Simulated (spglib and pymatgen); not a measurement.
```yaml
crystal:
  lattice:
    - [0.00000, 5.16742, 5.16742]
    - [5.16742, 0.00000, 5.16742]
    - [5.16742, 5.16742, 0.00000]
  atoms:
    - { symbol: K, position: [0.25000, 0.25000, 0.25000] }
    - { symbol: K, position: [0.75000, 0.75000, 0.75000] }
    - { symbol: Os, position: [0.00000, 0.00000, 0.00000] }
    - { symbol: Br, position: [0.24104, 0.75896, 0.24104] }
    - { symbol: Br, position: [0.75896, 0.24104, 0.75896] }
    - { symbol: Br, position: [0.24104, 0.75896, 0.75896] }
    - { symbol: Br, position: [0.75896, 0.24104, 0.24104] }
    - { symbol: Br, position: [0.24104, 0.24104, 0.75896] }
    - { symbol: Br, position: [0.75896, 0.75896, 0.24104] }
```

**Question.** Compute the reciprocal basis b1, b2, b3 (a_i·b_j = 2π δ_ij).

**Answer.** rows in 1/Å:
```
-0.6080   0.6080   0.6080
 0.6080  -0.6080   0.6080
 0.6080   0.6080  -0.6080
```

Zone volume 0.8989 Å⁻³.

**Question.** How many irreducible k-points remain of a Γ-centred 6×6×6 mesh, with time reversal?

**Answer.** 16 of 216.

**Question.** Which high-symmetry points and path would a band plot use?

**Answer.** Several could match; the one computed here: the path of Hinuma et al. (seekpath, lattice type cF2): Γ–X, X–U, K–Γ, Γ–L, L–W, W–X.

```
point      k1      k2      k3
-----  ------  ------  ------
Γ      0.0000  0.0000  0.0000
X      0.5000  0.0000  0.5000
U      0.6250  0.2500  0.6250
K      0.3750  0.3750  0.7500
L      0.5000  0.5000  0.5000
W      0.5000  0.2500  0.7500
```

The structure is the DFT-relaxed one (GGA, GGA+U or r2SCAN) of Materials Project entry mp-27835. Analysis: spglib and pymatgen, 0.01 Å.
